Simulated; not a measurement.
# S on Ir(111): change of the work function, part 4 of 4

Wanted: Δφ(θ) for S/Ir(111), starting from the fcc site.

Plane-wave DFT, PBE, built-in PAW.

So far, work function, upper face (eV): step 2 (the clean slab) 5.49; step 3 (37 atoms, coverage 0.111 ML, cell 3x3) 5.26; step 4 (17 atoms, coverage 0.25 ML, cell 2x2) 5.04; step 5 (18 atoms, coverage 0.5 ML, cell 2x2) 4.62.

### 6. The covered slab, k-mesh 12×12×1, coverage 1 ML

System of this step: Ir4S (S/Ir(111)). The cell holds 5 atoms: 4 Ir and 1 S. Cell: a = 2.715 Å, b = 2.715 Å, c = 26.626 Å, α = 90.0°, β = 90.0°, γ = 60.0°. Vacuum lies along c.

Another coverage, to see how the dipoles act on each other as their distance changes.

The input, input.yaml:

```yaml
crystal:
  lattice:
    - [2.7152900398, 0.0, 0.0]
    - [1.3576450199, 2.3515101531, 0.0]
    - [0.0, 0.0, 26.6258964642]
  atoms:
    - { symbol: Ir, position: [0.0, 0.0, 0.338016788] }
    - { symbol: Ir, position: [0.3333333333, 0.3333333333, 0.4212825303] }
    - { symbol: Ir, position: [0.6666666667, 0.6666666667, 0.5044513407] }
    - { symbol: Ir, position: [0.0, 0.0, 0.5872208998] }
    - { symbol: S, position: [0.3333333333, 0.3333333333, 0.661983212] }
kpoints:
  mp_grid: { grid: [12, 12, 1] }
hamiltonian:
  xc: pbe
scf:
  occupations: { method: fermi_dirac, width: 0.1 }
  convergence: { dr2_threshold: 1.0e-08 }
efield:
  axis: 3
  dipole_correction: true
  ramp_position: 0.97
  ramp_width: 0.06
relax:
  f_tol: 0.02
  max_steps: 60
  constraints: [{ sites: [0, 1] }]
output:
  write_potential: true
  write_density: true
  volumetric_format: npy
```

On the command line:

```bash
> dft run input.yaml --threads 4 --pin off --max-ram 16384MiB --backend cpu --events-out ev --progress --plain --runs-dir out
```

Numbers of over 12 decimals in the logs are rounded to 6 here.

Log:

```text
[...]
Crystal: 5 atoms, lattice volume = 170.007 Å³
Basis set: ecut = 420 eV, 3347 PW (Γ), exchange–correlation on 40×40×360 points (8 copies of the dense FFT grid, shifted against one another)
Bands: 45, of which v1, the nominal top of the filled ones, is band 37 counted from 1 (36 counted from 0)
Symmetry: 6 space group operations
[...]
--- Relaxed structure (4 steps of the walk, 4 accepted, 0 SCFs on fresh bases) ---
  F+E_penalty+E_count = -48641.55584366 eV   max|allowed force component| = 1.237e-2 eV/Å
  atoms:
[...]
- { symbol: Ir, position: [0.333333, 0.333333, 0.4212825303] }
    - { symbol: Ir, position: [0.666667, 0.666667, 0.504573] }
[...]
- { symbol: S, position: [0.333333, 0.333333, 0.660983] }
[key lines of the parts left out:]
SCF converged after 8 iterations
Free energy (F): -48641.555844 eV
Fermi energy:    6.712132 eV
Dipole field:    D = 0.045624 V/Å  (p = 0.042865 e·Å, saw-weighted, corrected)
Work function:   Φ+ = 4.2559 eV   Φ− = 5.4707 eV
```

Wall time 17 s (4 threads of Arm Neoverse V1, shared host); peak memory 0.51 GiB.

Step by step:

```tsv
step	energy less that of the first step (eV)	largest force component (eV/Å)
1	0.0000	1.2868
2	-0.0423	0.5250
3	-0.0574	0.5766
4	-0.0752	0.0124
```

The run keeps the 6 symmetry operations that it works with, so distortions that break them were not tested.

The atoms that moved most (Å):

```tsv
atom	dx	dy	dz	length
Ir4	0.000	0.000	0.101	0.101
S5	0.000	0.000	-0.027	0.027
```

The relaxed structure:

```
Ir S
1.0
     2.71529    0.00000    0.00000
     1.35765    2.35151    0.00000
     0.00000    0.00000   26.62590
Ir S
4 1
Direct
  0.00000 0.00000 0.33802
  0.33333 0.33333 0.42128
  0.66667 0.66667 0.50457
  0.00000 0.00000 0.59101
  0.33333 0.33333 0.66098
```

Running mean over 2.217 Å of the planar mean; the ramp of the sawtooth is left out. Table of electron's electrostatic potential energy less the Fermi level by z:

z (Å), electron's electrostatic potential energy less the Fermi level (eV) and a bar from the least value:
```
      3.5        5.5 ##############################
      4.0        5.5 ##############################
      4.5        5.5 ##############################
      5.0        5.5 ##############################
      5.5        5.5 ##############################
      6.0        5.4 ##############################
      6.5        5.2 ##############################
      7.0        4.2 ############################
      7.5        0.8 #######################
      8.0       -5.5 ##############
      8.5      -10.8 ######
      9.0      -12.7 ###
      9.5      -13.1 ##
     10.0      -13.3 ##
     10.5      -13.4 ##
     11.0      -13.5 ##
     11.5      -13.6 ##
     12.0      -13.5 ##
     12.5      -13.5 ##
     13.0      -13.5 ##
     13.5      -13.4 ##
     14.0      -12.9 ###
     14.5      -12.6 ###
     15.0      -13.0 ###
     15.5      -13.8 #
     16.0      -14.8 
     16.5      -14.8 
     17.0      -12.0 ####
     17.5       -8.3 ##########
     18.0       -6.1 #############
     18.5       -2.9 ##################
     19.0        0.9 #######################
     19.5        3.5 ###########################
     20.0        4.1 ############################
     20.5        4.2 ############################
     21.0        4.2 ############################
     21.5        4.3 ############################
     22.0        4.3 ############################
     22.5        4.3 ############################
     23.0        4.3 ############################
     23.5        4.3 ############################
```

The relaxation took 4 steps and lowered the energy by 0.075 eV; the largest force on the free atoms ends at 0.012 eV/Å.

The covered face has 4.26 eV, -1.23 eV against the clean one; the bare back face has moved by -0.02 eV, a measure of how thin the slab is.

### 7. Work function against coverage

This step: plane-wave DFT, PBE, built-in PAW; work function against coverage.

The runs are now put side by side.

This step gave:

```
work function of the clean face     : 5.486 eV
largest change of the work function : -1.231 eV
```

Table of work function of the covered face by coverage:

```tsv
coverage (adsorbates/nm²)	work function of the covered face (eV)
0.00	5.49
1.74	5.26
3.92	5.04
7.83	4.62
15.66	4.26
```

The dipole per adsorbate comes from the change of the cell's dipole. Coverage, by row:

```tsv
coverage (1/nm²)	coverage (ML)	work function (eV)	change (eV)	dipole per adsorbate, positive end outwards (debye)	mean height of the added atoms over the highest substrate atom (Å)
1.74	0.1111	5.26	-0.2268	0.345	1.649
3.915	0.25	5.043	-0.4432	0.306	1.671
7.831	0.5	4.619	-0.8679	0.292	1.664
15.66	1	4.256	-1.231	0.205	1.863
```

### 8. What came out

```json
{
 "work function of the clean face": "5.49 eV",
 "work function at 0.11 ML": "5.26 eV",
 "work function at 0.25 ML": "5.04 eV",
 "work function at 0.5 ML": "4.62 eV",
 "work function at 1 ML": "4.26 eV",
 "dipole per adsorbate at 0.11 ML, positive end outwards": "0.34 D"
}
```

In words: S lowers the work function of Ir(111) at the lowest coverage, by 0.23 eV: the adsorbate layer has its positive end outwards. The dipole per adsorbate falls from 0.34 to 0.20 D as the layer fills. Neighbouring dipoles depolarise each other, and heights and bonding change with coverage too. An electronegative adsorbate that lowers the work function shows that charge transfer alone doesn't fix the sign: the pushed-back electron tail of the metal and the adsorbate's own polarisation count too. At the highest coverage the adsorbates are pressed to about 2.7 Å, closer than unbonded atoms of this kind usually come, so a real layer may not reach it. The slab has 4 layers, at the tabulated experimental lattice constant, one starting site was run, and quantum-size effects of a slab this thin can reach one or two tenths of an eV.

[Logs are printed without paths, hosts, clocks, repeated set-up lines and the standing remarks that a program may print on its own settings, such as how far it seeks lower states.]

[Hosts, paths, dates, database ids (printed as entryN), source tags and the programs' standing remarks are cut or masked in the printed files.]

[Maps of the electrostatic potential energy from the program leave out the sawtooth potential of an applied field or a dipole correction, so their vacuum need not be flat; planar profiles and work functions include it.]
